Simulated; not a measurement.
# Ba3PN in P4mm, a phase reached by a soft mode: a soft mode frozen in, part 2 of 3

Which phase does Ba3PN in P4mm, a phase reached by a soft mode fall into along its unstable mode, and how much energy does it gain?

DFT PBEsol, scalar-relativistic, plane waves, PAW; PAW set soft_1.

So far. Step 4 (The mode frozen in, largest atomic shift 0.08 Å): The run ends at a pressure of -0.04 GPa, with forces up to 0.041 eV/Å. Step 5 (Energy along the mode, all amplitudes (two of the runs …): The lowest of the steps tried is at 0.08 Å, 0.388 meV/atom below the parent; the bottom of the well need not coincide with a step.

The structure was built from a prototype and need not be the compound's stable phase.

**6. Relaxation from the frozen mode**

Starting from the lowest point found, all atoms and the cell are let go, so that strain and other modes of the same symmetry can join in.

input.yaml

```yaml
crystal:
  lattice:
    - [5.1466133557, 0.0, 0.0]
    - [0.0, 5.1466133557, 0.0]
    - [0.0, 0.0, 5.7589500554]
  atoms:
    - { symbol: P, position: [0.0, 0.0086137733, 0.0830173842] }
    - { symbol: "N", position: [0.5, 0.4844557975, 0.5604807848] }
    - { symbol: Ba, position: [0.5, -0.0022825667, 0.4578212293] }
    - { symbol: Ba, position: [0.5, 0.4923957519, 0.9797559313] }
    - { symbol: Ba, position: [0.0, 0.5095294683, 0.4578212293] }
kpoints:
  mp_grid: { grid: [6, 6, 4] }
hamiltonian:
  xc: pbesol
  pseudopotentials: { kind: paw, paw: { folder: soft_1 }, xc_functional: pbe }
scf:
  occupations: { method: fixed }
output:
  forces: true
  stress: true
  eigenvalues: true
relax:
  adjacent_minimum: "off"
  f_tol: 0.002
  max_steps: 120
  cell: { stress_tol: 0.03 }
```

Started as:

```console
dft run input.yaml --threads 4 --pin off --max-ram 16384MiB --backend cpu --events-out ev --progress --plain --runs-dir out
```

Numbers of over 12 decimals in the logs are rounded to 6 here.

The log of the run:

```text
[...]
Crystal: 5 atoms, lattice volume = 152.541 Å³
Basis set: ecut = 420 eV, 3011 PW (Γ), exchange–correlation on 72×72×80 points (8 copies of the dense FFT grid, shifted against one another)
Bands: 25, of which v1, the nominal top of the filled ones, is band 20 counted from 1 (19 counted from 0)
Symmetry: 2 space group operations
[...]
k-points: 56 of 144 (time reversal used)
[...]
SCF iter   1: F=—  HF=-18710.958254 eV  |F-HF|=—  |Δ(HF+E_count)|=         —  Δρ=2.45e-2  dr2=2.26e0  ethr=3.10e-3  ⟨swp⟩=5.8  Hψ=6492  notcnv=0  defer=129
[...]
SCF iter   9: F=-18710.386707 eV  HF=-18710.386707 eV  |F-HF|=9.46e-11  |Δ(HF+E_count)|=   2.52e-7  Δρ=2.39e-6  dr2=1.40e-8  ethr=2.50e-10  ⟨swp⟩=13.9  Hψ=9287  notcnv=0
SCF 1 converged in 9 iterations: F = -18710.386707 eV  dr2 = 1.40e-8
[...]
relax step   1: F+E_penalty+E_count = -18710.38670691 eV  Δ(F+E_penalty+E_count) = +0.000e0 eV  max|allowed force component| = 3.943e-2 eV/Å  Δτ_max = 0.0000 Å  P = -0.041 GPa  Ω = 152.541 Å³  (9 SCF iters, dr2 threshold 1.00e-7 eV, accepted)
Crystal: 5 atoms, lattice volume = 152.206 Å³
Basis set: ecut = 420 eV, 2979 PW (Γ), exchange–correlation on 72×72×80 points (8 copies of the dense FFT grid, shifted against one another)
[...]
iter 1 solved again at ethr=1.54e-5 eV; its pass at ethr=3.10e-3 eV (dr2=6.17e-3 eV) is discarded
[...]
SCF iter   7: F=-18710.391563 eV  HF=-18710.391563 eV  |F-HF|=5.01e-9  |Δ(HF+E_count)|=   1.73e-7  Δρ=2.23e-6  dr2=1.04e-8  ethr=4.52e-10  ⟨swp⟩=12.6  Hψ=8803  notcnv=0
SCF 2 converged in 7 iterations: F = -18710.391563 eV  dr2 = 1.04e-8
[...]
relax step   2: F+E_penalty+E_count = -18710.39156314 eV  Δ(F+E_penalty+E_count) = -4.856e-3 eV  max|allowed force component| = 9.250e-2 eV/Å  Δτ_max = 0.0451 Å  P = +0.011 GPa  Ω = 152.206 Å³  energy of the carried Pulay correction = +1.269e-4 eV  (7 SCF iters, dr2 threshold 1.81e-7 eV, accepted)
Crystal: 5 atoms, lattice volume = 150.747 Å³
Basis set: ecut = 420 eV, 2949 PW (Γ), exchange–correlation on 72×72×80 points (8 copies of the dense FFT grid, shifted against one another)
[...]
SCF iter   7: F=-18710.387392 eV  HF=-18710.387392 eV  |F-HF|=1.21e-9  |Δ(HF+E_count)|=   1.07e-6  Δρ=7.44e-6  dr2=1.00e-7  ethr=1.25e-9  ⟨swp⟩=13.1  Hψ=8940  notcnv=0
SCF 3 converged in 7 iterations: F = -18710.387392 eV  dr2 = 1.00e-7
relax step   3: F+E_penalty+E_count = -18710.38739209 eV  Δ(F+E_penalty+E_count) = +4.171e-3 eV  max|allowed force component| = 2.737e-1 eV/Å  Δτ_max = 0.1178 Å  P = -0.113 GPa  Ω = 150.747 Å³  energy of the carried Pulay correction = +6.841e-4 eV  (7 SCF iters, dr2 threshold 5.00e-7 eV, rejected (line search))
[... from here on, the SCF cycles and remarks between the steps are left out ...]
relax step   4: F+E_penalty+E_count = -18710.39692954 eV  Δ(F+E_penalty+E_count) = -5.366e-3 eV  max|allowed force component| = 1.334e-1 eV/Å  Δτ_max = 0.0580 Å  P = -0.057 GPa  Ω = 151.772 Å³  energy of the carried Pulay correction = +2.921e-4 eV  (10 SCF iters, accepted)
relax step   5: F+E_penalty+E_count = -18710.40344528 eV  Δ(F+E_penalty+E_count) = -6.516e-3 eV  max|allowed force component| = 1.457e-1 eV/Å  Δτ_max = 0.1000 Å  P = -0.166 GPa  Ω = 151.050 Å³  energy of the carried Pulay correction = +5.678e-4 eV  (7 SCF iters, dr2 threshold 5.00e-7 eV, accepted)
relax step   6: F+E_penalty+E_count = -18710.41965744 eV  Δ(F+E_penalty+E_count) = -1.621e-2 eV  max|allowed force component| = 1.215e-1 eV/Å  Δτ_max = 0.1500 Å  P = -0.095 GPa  Ω = 149.506 Å³  energy of the carried Pulay correction = +1.162e-3 eV  (6 SCF iters, dr2 threshold 5.00e-7 eV, accepted)
relax step   7: F+E_penalty+E_count = -18710.43649710 eV  Δ(F+E_penalty+E_count) = -1.684e-2 eV  max|allowed force component| = 1.499e-1 eV/Å  Δτ_max = 0.1935 Å  P = +0.047 GPa  Ω = 147.529 Å³  energy of the carried Pulay correction = +1.931e-3 eV  (7 SCF iters, dr2 threshold 5.00e-7 eV, accepted)
relax step   8: F+E_penalty+E_count = -18710.42774127 eV  Δ(F+E_penalty+E_count) = +8.756e-3 eV  max|allowed force component| = 2.636e-1 eV/Å  Δτ_max = 0.1491 Å  P = -0.266 GPa  Ω = 148.134 Å³  energy of the carried Pulay correction = +1.695e-3 eV  (7 SCF iters, dr2 threshold 5.00e-7 eV, rejected (line search))
relax step   9: F+E_penalty+E_count = -18710.44649756 eV  Δ(F+E_penalty+E_count) = -1.000e-2 eV  max|allowed force component| = 1.304e-1 eV/Å  Δτ_max = 0.0746 Å  P = +0.134 GPa  Ω = 146.400 Å³  energy of the carried Pulay correction = +2.375e-3 eV  (10 SCF iters, accepted)
relax step  10: F+E_penalty+E_count = -18710.45087657 eV  Δ(F+E_penalty+E_count) = -4.379e-3 eV  max|allowed force component| = 4.245e-2 eV/Å  Δτ_max = 0.0458 Å  P = -0.033 GPa  Ω = 146.873 Å³  energy of the carried Pulay correction = +2.189e-3 eV  (6 SCF iters, dr2 threshold 5.00e-7 eV, accepted)
relax step  11: F+E_penalty+E_count = -18710.45126730 eV  Δ(F+E_penalty+E_count) = -3.907e-4 eV  max|allowed force component| = 1.733e-2 eV/Å  Δτ_max = 0.0172 Å  P = -0.085 GPa  Ω = 146.927 Å³  energy of the carried Pulay correction = +2.168e-3 eV  (6 SCF iters, dr2 threshold 1.13e-7 eV, accepted)
relax step  12: F+E_penalty+E_count = -18710.45156850 eV  Δ(F+E_penalty+E_count) = -3.012e-4 eV  max|allowed force component| = 9.762e-3 eV/Å  Δτ_max = 0.0130 Å  P = +0.049 GPa  Ω = 146.434 Å³  energy of the carried Pulay correction = +2.362e-3 eV  (6 SCF iters, dr2 threshold 3.73e-8 eV, accepted)
relax step  13: F+E_penalty+E_count = -18710.45157883 eV  Δ(F+E_penalty+E_count) = -1.032e-5 eV  max|allowed force component| = 2.117e-3 eV/Å  Δτ_max = 0.0047 Å  P = +0.005 GPa  Ω = 146.612 Å³  energy of the carried Pulay correction = +2.292e-3 eV  (6 SCF iters, dr2 threshold 1.69e-8 eV, accepted)
relax step  14: F+E_penalty+E_count = -18710.45157119 eV  Δ(F+E_penalty+E_count) = +7.637e-6 eV  max|allowed force component| = 9.998e-4 eV/Å  Δτ_max = 0.0016 Å  P = -0.003 GPa  Ω = 146.636 Å³  energy of the carried Pulay correction = +2.282e-3 eV  (6 SCF iters, dr2 threshold 2.80e-10 eV, accepted)
relax step  15: F+E_penalty+E_count = -18710.45036373 eV  Δ(F+E_penalty+E_count) = +1.207e-3 eV  max|allowed force component| = 9.818e-4 eV/Å  Δτ_max = 0.0000 Å  P = -0.013 GPa  Ω = 146.636 Å³  stress off target by 3.36e-2 GPa  SCF on the basis re-selected at this cell (its energy is not comparable with the rows above)  (6 SCF iters)
relax step  16: F+E_penalty+E_count = -18710.45038679 eV  Δ(F+E_penalty+E_count) = -2.306e-5 eV  max|allowed force component| = 1.317e-3 eV/Å  Δτ_max = 0.0007 Å  P = -0.004 GPa  Ω = 146.600 Å³  energy of the carried Pulay correction = +1.083e-5 eV  (5 SCF iters, dr2 threshold 2.82e-9 eV, accepted)
[...]
SCF iter   6: F=-18710.450376 eV  HF=-18710.450376 eV  |F-HF|=1.09e-11  |Δ(HF+E_count)|=  2.69e-10  Δρ=6.72e-8  dr2=3.53e-12  ethr=1.00e-12  ⟨swp⟩=14.7  Hψ=10367  notcnv=0
SCF 17 converged in 6 iterations: F = -18710.450376 eV  dr2 = 3.53e-12
relax step  17: F+E_penalty+E_count = -18710.45037617 eV  Δ(F+E_penalty+E_count) = +1.062e-5 eV  max|allowed force component| = 1.314e-3 eV/Å  Δτ_max = 0.0000 Å  P = -0.004 GPa  Ω = 146.600 Å³  stress off target by 7.57e-3 GPa  SCF on the basis re-selected at this cell (its energy is not comparable with the rows above)  (6 SCF iters)
[...]
SCF converged after 6 iterations
Free energy (F): -18710.450376 eV
[...]
Internal energy: -18710.450376 eV  (E = F + TS)
E sigma→0 (E₀):  -18710.450376 eV
Fermi energy:    8.458177 eV
[...]
--- Forces (eV/Å), atoms counted from 1 ---
  atom   1  P      0.00000000     0.00063118    -0.00021580
  atom   2  N      0.00000000     0.00131374     0.00007711
  atom   3  Ba     0.00000000    -0.00100449     0.00000370
  atom   4  Ba    -0.00000000    -0.00039752    -0.00001232
  atom   5  Ba    -0.00000000    -0.00054247     0.00014737
  max |Σ_I F_I| component: 4.48e-7 eV/Å
--- Stress (GPa, compression-positive) ---
       -0.007568       0.000000       0.000000
        0.000000      -0.000234       0.000328
        0.000000       0.000328      -0.002894
  P = ⅓ Tr σ = -0.0036 GPa (-0.036 kbar)
--- Band table (eV; the first three rows and the last of 56) ---
  k-point 0: bands = [... 16 lower, 7.7390, 8.0837, 8.1026, 8.2236, 9.2755, 9.5358, 9.7791, 10.0383, ... 1 higher]
  k-point 1: bands = [... 16 lower, 7.6201, 7.6585, 7.9481, 8.1482, 9.5154, 9.9805, 10.4752, 10.7134, ... 1 higher]
  k-point 2: bands = [... 16 lower, 7.5472, 7.6741, 7.8074, 8.2316, 10.2401, 10.7025, 10.7377, 11.0227, ... 1 higher]
  k-point 55: bands = [... 16 lower, 6.7326, 7.8070, 7.8481, 7.9366, 10.2615, 10.5355, 10.9014, 11.1774, ... 1 higher]
--- Relaxed structure (15 steps of the walk, 13 accepted, 2 SCFs on fresh bases) ---
  F+E_penalty+E_count = -18710.45037617 eV   max|allowed force component| = 1.314e-3 eV/Å   (the final SCF, on the basis selected at the relaxed cell)
  cell:  # Å, volume = 146.5998 Å³
    - [5.124133, 0.0, 0.0]
    - [0.0, 5.139603, -0.162979]
    - [0.0, -0.182370, 5.572299]
  atoms:
    - { symbol: P, position: [0.0, -0.017100, 0.053534] }
    - { symbol: N, position: [0.500000, 0.477185, 0.542998] }
    - { symbol: Ba, position: [0.500000, 0.00211991, 0.422697] }
    - { symbol: Ba, position: [0.500000, 0.444872, 0.987941] }
    - { symbol: Ba, position: [0.0, 0.585635, 0.531727] }
```

Wall time 93 s (4 threads of Arm Neoverse V2, shared host); peak memory 0.54 GiB; 6.1 min of CPU time.

The steps of the relaxation:

```tsv
step	energy less that of the first step (eV)	largest force component (eV/Å)	pressure (GPa)	volume (Å³)
1	0.0000	0.0394	-0.04	152.54
2	-0.0049	0.0925	0.01	152.21
3	-0.0007	0.2737	-0.11	150.75
4	-0.0102	0.1334	-0.06	151.77
5	-0.0167	0.1457	-0.17	151.05
6	-0.0329	0.1215	-0.09	149.51
7	-0.0498	0.1499	0.05	147.53
8	-0.0410	0.2636	-0.27	148.13
9	-0.0598	0.1304	0.13	146.40
10	-0.0642	0.0424	-0.03	146.87
11	-0.0646	0.0173	-0.09	146.93
12	-0.0649	0.0098	0.05	146.43
13	-0.0649	0.0021	0.00	146.61
14	-0.0649	0.0010	0.00	146.64
15*	-0.0637	0.0010	-0.01	146.64
16	-0.0637	0.0013	0.00	146.60
17*	-0.0637	0.0013	0.00	146.60
```

Relaxation steps marked * repeat the geometry before them on a plane-wave basis chosen anew for their cell, so energy and pressure can jump there. Relaxation steps 3, 8 were tried and not accepted.

Forces are held to the 2 operations that the run works with; a distortion that breaks them can't arise in this run.

```tsv
cell as run	before	after	change
a (Å)	5.147	5.124	-0.4 %
b (Å)	5.147	5.142	-0.1 %
c (Å)	5.759	5.575	-3.2 %
α (°)	90.00	93.69	+4.1 %
volume (Å³/atom)	30.51	29.32	-3.9 %
```

The atoms that moved most (Å, as changes of fractional coordinates times the final cell):

```tsv
atom	dx	dy	dz	length
Ba5	0.000	0.378	0.399	0.550
Ba4	0.000	-0.246	0.053	0.251
P1	0.000	-0.127	-0.160	0.204
Ba3	0.000	0.029	-0.196	0.199
N2	0.000	-0.034	-0.096	0.102
```

The relaxed structure:

```cif
data_structure
_symmetry_space_group_name_H-M 'P 1'
_symmetry_Int_Tables_number 1
_cell_length_a 5.1241
_cell_length_b 5.1422
_cell_length_c 5.5753
_cell_angle_alpha 93.691
_cell_angle_beta 90.000
_cell_angle_gamma 90.000
_cell_volume 146.60
loop_
_atom_site_label
_atom_site_type_symbol
_atom_site_fract_x
_atom_site_fract_y
_atom_site_fract_z
_atom_site_occupancy
P1 P 0.00000 0.98290 0.05353 1
N2 N 0.50000 0.47718 0.54300 1
Ba3 Ba 0.50000 0.00212 0.42270 1
Ba4 Ba 0.50000 0.44487 0.98794 1
Ba5 Ba 0.00000 0.58564 0.53173 1
```

Numbers from this step:

- pressure: -0.003565 GPa
- gap on the k-mesh: 0.8174 eV
- volume per atom: 29.32 Å³

The distorted start has space group Pm; the relaxation ends in Pm.

**7. The new phase in its own primitive cell**

The relaxed structure is symmetrised, reduced to its primitive cell and relaxed tightly, as its phonons need.

input.yaml, the sections that differ from step 6:

```yaml
crystal:
  lattice:
    - [5.1421863356, 0.0, 0.0]
    - [0.0, 5.1241331826, 0.0]
    - [-0.3588896177, 0.0, 5.5637196865]
  atoms:
    - { symbol: P, position: [0.9829003832, 0.0, 0.053534152] }
    - { symbol: "N", position: [0.477184525, 0.5, 0.5429979372] }
    - { symbol: Ba, position: [0.002119908, 0.5, 0.4226965645] }
    - { symbol: Ba, position: [0.4448719527, 0.5, 0.9879408838] }
    - { symbol: Ba, position: [0.5856354553, 0.0, 0.5317270214] }
relax:
  adjacent_minimum: "off"
  f_tol: 0.001
  max_steps: 60
  cell: { stress_tol: 0.01 }
# kpoints, hamiltonian, scf, output: as in step 6
```

The log of the run:

```text
[...]
Crystal: 5 atoms, lattice volume = 146.600 Å³
Basis set: ecut = 420 eV, 2865 PW (Γ), exchange–correlation on 72×72×80 points (8 copies of the dense FFT grid, shifted against one another)
Bands: 25, of which v1, the nominal top of the filled ones, is band 20 counted from 1 (19 counted from 0)
Symmetry: 2 space group operations
[...]
k-points: 56 of 144 (time reversal used)
[...]
cell:  # Å, volume = 146.5746 Å³
    - [5.141799, 0, 0.000203772]
    - [0, 5.123590, 1.2060895838466965e-19]
    - [-0.358642, 1.267320269612143e-19, 5.563757]
  atoms:
    - { symbol: P, position: [0.982924, 0, 0.053512] }
    - { symbol: N, position: [0.477242, 0.5, 0.542996] }
    - { symbol: Ba, position: [0.00208745, 0.5, 0.422721] }
    - { symbol: Ba, position: [0.444867, 0.5, 0.987927] }
    - { symbol: Ba, position: [0.585592, 0, 0.531740] }
[key lines of the parts left out:]
SCF converged after 6 iterations
Free energy (F): -18710.450380 eV
Fermi energy:    8.459684 eV
P = ⅓ Tr σ = 0.0036 GPa (0.036 kbar)
```

Elapsed: 16 s, on 4 threads; peak memory 0.52 GiB; 63 s of CPU time.

Little changed from the start: no atom moved by 0.005 Å and no cell edge by 0.1 %.

This step gave:

```yaml
pressure: 0.003623 GPa
gap_on_the_k_mesh: 0.8175 eV
volume_per_atom: 29.31 Å³
direct_gap_on_mesh: 1.052 eV
```

The largest force component left is 0.96 meV/Å and the pressure is 0.004 GPa, within the tolerances set. The cell now holds 29.31 Å³/atom.

[end of part 2 of 3]

[Logs are printed without paths, hosts, clocks, repeated set-up lines and the standing remarks that a program may print on its own settings, such as how far it seeks lower states.]

[Hosts, paths, dates, database ids (printed as entryN), source tags and the programs' standing remarks are cut or masked in the printed files.]
